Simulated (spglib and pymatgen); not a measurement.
```cif
data_K16Pd24Se32
_chemical_formula_sum 'K16 Pd24 Se32'
_space_group_name_H-M_alt 'Fddd :1'
_space_group_IT_number 70
_space_group_name_Hall 'F 2 2 -1d'
_cell_length_a 6.35779
_cell_length_b 11.04601
_cell_length_c 26.54247
_cell_angle_alpha 90.000
_cell_angle_beta 90.000
_cell_angle_gamma 90.000
loop_
_atom_site_label
_atom_site_type_symbol
_atom_site_symmetry_multiplicity
_atom_site_Wyckoff_symbol
_atom_site_fract_x
_atom_site_fract_y
_atom_site_fract_z
_atom_site_occupancy
K1 K 16 g 0.00000 0.00000 0.42611 1
Pd1 Pd 16 g 0.00000 0.00000 0.24896 1
Pd2 Pd 8 a 0.00000 0.00000 0.00000 1
Se1 Se 32 h 0.25666 0.08336 0.18775 1
```

Problem. What layers does a cut along (100) meet, and what is the surface unit cell?

Solution. Surface mesh 11.046 Å × 14.375 Å, angle 112.6°, area 146.59 Å². The stacking repeats (up to a lateral shift) every 3.179 Å. Layers (atoms within 0.1 Å grouped), per mesh:

```csv
layer,height (Å),atoms,formal charge,gap to next (Å)
1,0.04,Se4 K2 Pd3,0,1.59
2,1.63,Se4 K2 Pd3,0,1.59
```

With formal charges K +1, Pd +2, Se -2: every layer is neutral, Tasker type I (non-polar).

Structure: Materials Project mp-14339, relaxed with DFT. (spglib and pymatgen; tolerance 0.01 Å.)
